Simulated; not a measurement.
Input (PBE-QIDH/def2-TZVPD):

Input for the program:
```yaml
crystal:
  periodic: [false, false, false]
  atoms:
    - {symbol: F, position_ang: [1.52215281, -0.02449207, 0.02666782]}
    - {symbol: Si, position_ang: [0.00000000, 0.00000000, 0.00000000]}
    - {symbol: F, position_ang: [-0.73994970, 1.33066329, -0.00835788]}
    - {symbol: F, position_ang: [-0.78220311, -1.30617122, -0.01830993]}
basis:
  gaussian:
    orbitals: def2-TZVPD
hamiltonian:
  xc: {name: PBE-QIDH}
total_charge: 1
magnetization: {spin_polarized: false}
correlation: {electrons: outside_noble_gas}
```

End of the output:

```
integrals: 0.19 GiB planned
1027 factors; integrals over basis functions are off by at most 9.6e-4 eV
mean field: 0.65 GiB planned
mean field evaluation 1: about -15996.5916 eV, gradient 7.7e1 eV
mean field evaluation 2: about -15996.6627 eV, gradient 7.7e1 eV
mean field evaluation 4: about -16004.3059 eV, gradient 1.6e0 eV
mean field evaluation 8: about -16004.3466 eV, gradient 1.4e-1 eV
mean field evaluation 16: about -16004.3467 eV, gradient 7.6e-6 eV
mean field -16004.34666097 eV, -588.1488916550 hartree, gradient 9.4e-6 eV, S^2 0.000000; 0 other end points of the search recorded, 0 dependent functions left out
8 core orbitals not correlated
reference -16004.34667314 eV, -588.1488921020 hartree; 12, 12 occupied and 143, 143 virtual orbitals, 1027 factors
second order -25.31582580 eV of doubles, -0.00000000 eV of singles
Total energy: -16012.78528174 eV, -588.4590052482 hartree
```
